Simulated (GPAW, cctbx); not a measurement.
# Bonding in YHg2 as X-rays see it

Question: by how much does bonding change the X-ray structure factors of YHg2, how firmly does DFT give the change, and what does a routine refinement make of it?

The structure was built from the AlB2 structure type, with a starting volume within about 10 % of a database entry's, and then relaxed; it need not be the stable form. All numbers below are calculated.

**1. Relax the structure**

The density hangs on the geometry, so cell and atoms are relaxed first, with the symmetry held. The cutoff is set higher than for the density because stress converges slowly with plane waves.

Settings: GPAW 26.7.0, PBE, 570 eV, 5×5×4 k-points (along the axes of the calculation cell), Fermi–Dirac width 0.1 eV, BFGS to 0.03 eV/Å.

```text
cell
1.0
     4.339764720    0.000000000    0.000000000
    -2.169882360    3.758346494    0.000000000
     0.000000000    0.000000000    4.721623360
Y Hg
1 2
Direct
0.000000000 0.000000000 0.000000000
0.333333333 0.666666667 0.500000000
0.666666667 0.333333333 0.500000000
```

```console
$ OMP_NUM_THREADS=1 gpaw python run.py > gpaw.log
```

```text
BFGS:    0       -6.113664        3.378101
BFGS:    1       -6.419974        2.602121
BFGS:    2       -7.008064        1.661497
BFGS:    3       -7.151357        1.631452
...
BFGS:   10       -7.876294        0.588210
BFGS:   11       -7.917653        0.166661
BFGS:   12       -7.921255        0.023092
cell  5.0009 5.0009 3.3256  90.00 90.00 120.00
volume 72.028 A^3, largest force 0.000 eV/A, largest stress 0.15 GPa
```

The cell moved far, while the k-mesh and basis were chosen for the start, so the final shape may be somewhat biased.

After 12 steps the volume has changed by -6.5 % and the energy by -1.808 eV; the largest stress left is 0.15 GPa. It took 7.2 min on 1 core of Intel(R) Xeon(R) Processor @ 2.80GHz (Skylake/Cascade Lake) (shared host), peak memory 0.29 GiB.

Relaxed structure: P6/mmm (no. 191), a = 5.0009 Å, b = 5.0009 Å, c = 3.3256 Å, α = 90.00°, β = 90.00°, γ = 120.00°.

```
atom  mult.    x    y    z
 Hg1      2  1/3  2/3  1/2
  Y1      1    0    0    0
```

**2. The all-electron density**

X-rays see the whole electron density, so the PAW density is rebuilt with its core regions. Subtracting spherical free atoms from the same code cancels the cores and leaves the deformation density Δρ, the part due to bonding.

Settings: PBE, 450 eV, 7×6×6 k-points (along the axes of the calculation cell), Fermi–Dirac width 0.1 eV; primitive cell of 3 atoms.

```console
$ OMP_NUM_THREADS=1 gpaw python run.py > gpaw.log
```

```text
|iter:   1|       0s |   -8.382167 | -0.08 |       |
|iter:   2|       3s |   -8.178610 | -2.23 | -1.34 |
|iter:   3|       8s |   -7.713860 | -1.99 | -1.40 |
...
|iter:   8|      28s |   -7.760412c| -5.17 | -3.79 |
|iter:   9|      32s |   -7.760414c| -6.03 | -4.47c|
|iter:  10|      36s |   -7.760414c| -7.57c| -5.13c|
```

```text
grid (36, 50, 50)  electrons 199.000  moved by bonding 0.643 e
deformation density beyond 0.5 A of the nuclei: max 0.038, min -0.061 e/A^3
atom        x       y       z   Voronoi charge  moment
Hg1    0.5000  0.3333  0.6667      0.001       0.00
Hg2    0.5000  0.6667  0.3333      0.001       0.00
Y 3    0.0000  0.0000  0.0000     -0.002       0.00
mean inner potential of superposed free atoms 22.426 V
total magnetic moment 0.000 muB
```

Deformation density in a plane through the shortest contact of the Hg atom at the origin, in 0.01 e/Å³ (clipped at ±99); x from -1.6 to 4.5 Å, y from 2.4 down to -2.4 Å:

```text
  .   .  -6  -2   3   2   1   1   1   1   2   3  -2  -6   .   .
 -5  -1  -5   0   3   3   2   1   1   2   3   3   0  -5   0  -5
 -4  -5  -2   3   4   3   3   2   2   3   3   4   3  -2  -5  -4
  2   2   3   1   0   2   3   3   3   3   2   0   1   3   2   2
  4   3  -2  -6  -5  -4   0   3   3   0  -4  -5  -6  -2   3   4
  3   2  -5  -1   .  -5  -5   2   2  -5  -5   .  -1  -5   2   3
  3   1  -4   .   .   .  -6   1   1  -6   .   .   .  -4   1   3
  3   2  -5  -1   .  -5  -5   2   2  -5  -5   .  -1  -5   2   3
  4   3  -2  -6  -5  -4   0   3   3   0  -4  -5  -6  -2   3   4
  2   2   3   1   0   2   3   3   3   3   2   0   1   3   2   2
 -4  -5  -2   3   4   3   3   2   2   3   3   4   3  -2  -5  -4
 -5   0  -5   0   3   3   2   1   1   2   3   3   0  -5  -1  -5
  .   .  -6  -2   3   2   1   1   1   1   2   3  -2  -6   .   .
```

Atoms in or within 0.15 Å of the plane: Hg (0.0, 0.0), Hg (2.9, 0.0) Å. Dots mark points within about 0.45 Å of a nucleus; large values next to them are atomic features.

Hardly any net charge crosses the Voronoi midplanes, which need not mean no transfer: free-atom tails already reach into the neighbours' cells. Along the shortest contact from the Hg atom at the map's origin, Hg–Hg at 2.89 Å, Δρ is +0.03 e/Å³ at the midpoint: little piles up between the atoms, as is usual in a metallic crystal, which this run finds. At the midpoints of other shortest contacts it is +0.01 (Y–Y, 3.33 Å) and +0.01 (Hg–Y, 3.33 Å) e/Å³. Point values carry grid noise of about 0.01 e/Å³. The run needed 10 iterations, 49 s.

**3. From the density to structure factors**

The Fourier components of Δρ, added to those of the free atoms, give the static X-ray structure factors; the Mott–Bethe relation turns them into the Fourier components V of the potential that fast electrons feel.

```text
static structure factors of the conventional cell: F in electrons, V (Mott-Bethe) in volts
   h  k  l      d  |F| table  |F| free   |F| DFT   change   |V| free  |V| DFT  change %
   1  0  0  4.3309    40.365    40.289    40.135   -0.154     0.849    1.032     21.6
   0  0  1  3.3256   111.469   111.414   111.423    0.009     6.747    6.741     -0.1
   1  0  1  2.6377   100.015    99.993    99.774   -0.219     8.415    8.512      1.2
   1  1  0  2.5004   166.751   166.708   166.418   -0.290    12.848   12.963      0.9
   2  0  0  2.1655    36.216    36.207    36.097   -0.110     1.430    1.463      2.3
   1  1  1  1.9986    99.494    99.414    99.236   -0.178     5.487    5.532      0.8
   2  0  1  1.8147    89.489    89.422    89.455    0.034     6.198    6.191     -0.1
   0  0  2  1.6628   146.758   146.610   146.588   -0.021     9.218    9.222      0.0
   2  1  0  1.6369    33.523    33.423    33.409   -0.014     1.292    1.294      0.2
   1  0  2  1.5523    32.942    32.834    32.847    0.013     1.252    1.250     -0.2
   2  1  1  1.4687    82.291    82.238    82.271    0.033     5.046    5.041     -0.1
   3  0  0  1.4436   138.566   138.436   138.532    0.096     8.032    8.019     -0.2
   1  1  2  1.3846   136.046   135.933   135.982    0.049     7.694    7.688     -0.1
   3  0  1  1.3242    85.819    85.669    85.775    0.106     3.943    3.931     -0.3
```

The largest X-ray change is -0.29 e on 110, 0.2 % of |F|. For electrons V goes as (Z − F)/g², so a change of F counts against Z − F, which is small at low angle and wherever the atoms' terms cancel: |V| of 100 moves by +21.6 % (0.85 to 1.03 V) against -0.4 % in |F|. The last three rows still change by up to 0.11 e; the table stops while the angles are still low. The tabulated Hartree–Fock atoms differ from the free DFT atoms by up to 0.15 e, so the choice of reference atom matters too.

**4. The functional ladder**

The same geometry is run with other functionals, to see whether the bonding signal is larger than the spread between approximations. Free atoms are LDA for LDA and PBE otherwise. Any other changed setting is in the row's label.

```csv
run,ΔF 110 (e),ΔF 101 (e),ΔF 111 (e),q(Y) (e),moved (e),time
PBE,-0.290,-0.219,-0.178,-0.002,0.643,49 s
LDA,-0.293,-0.218,-0.185,+0.016,0.631,52 s
RPBE,-0.276,-0.214,-0.172,+0.001,0.653,50 s
```

At the base's settings ΔF(110) spans -0.293 to -0.276 e, a spread of 6 % of the PBE value; over the three listed reflections the spread is at most 7 %, so sign and size hold across the functionals. Times are from shared hosts.

**5. Refining ordinary atoms against data with bonding**

Routine crystallography fits spherical atoms. To see the bias, intensities are simulated from tabulated atoms plus the DFT change ΔF, so that bonding alone can misfit (4660 reflections of the full sphere, merged to the counts below, to 0.4 Å, 1.5 % proportional noise plus counting noise, assumed isotropic U as listed, Δρ smeared by the mean U) and refined with cctbx over different ranges.

```csv
range,data,R1,GooF,U Hg1 (true 0.0046),U Y1 (true 0.0061),largest shift (Å),"Δρ max, min (e/Å³)"
all data,275,0.0027,0.94,0.0046,0.0061,0.0000,"0.47, -0.48"
"low resolution, d > 0.84",38,0.0020,0.81,0.0045,0.0061,0.0000,"0.29, -0.14"
"high order, d < 0.75",221,0.0030,0.97,0.0046,0.0061,0.0000,"0.32, -0.74"
"occupancies free, d > 0.7",64,0.0019,0.77,0.0046,0.0062,0.0000,"0.33, -0.17"
```

With all data GooF is 0.94, so at this noise the bonding hardly shows; the top residual peak lies 0.65 Å from Y and 2.68 Å from Y. No U is off by more than 3 s.u. at low resolution. Symmetry fixes every coordinate, so the shifts are zero by construction. With Hg1 held at 1 and the scale free, the other occupancies refine to Y1 1.001(0.002), within three s.u. of full.

**6. Answer**

Bonding moves 0.64 e in the primitive cell of YHg2 and changes the structure factors of the conventional cell in the table above by at most 0.29 e (110, 0.2 %), and among reflections above 2 % of the strongest by up to 0.4 % (100). The shortest bond, Hg–Hg, has Δρ = +0.03 e/Å³ at its midpoint, with no localised bond charge. At the base's settings ΔF(110) spans -0.293 to -0.276 e, a spread of 6 % of the PBE value; over the three listed reflections the spread is at most 7 %, so sign and size hold across the functionals. With all data GooF is 0.94, so at this noise the bonding hardly shows. Limits: static density, frozen cores, no spin–orbit coupling.

[Outputs are excerpts: Python notices, other lines and further rows are left out; steps that failed or that the build refused (PBEsol, TPSS) are not shown.]

[Logs are printed without paths, hosts, clocks, repeated set-up lines and the standing remarks that a program may print on its own settings, such as how far it seeks lower states.]
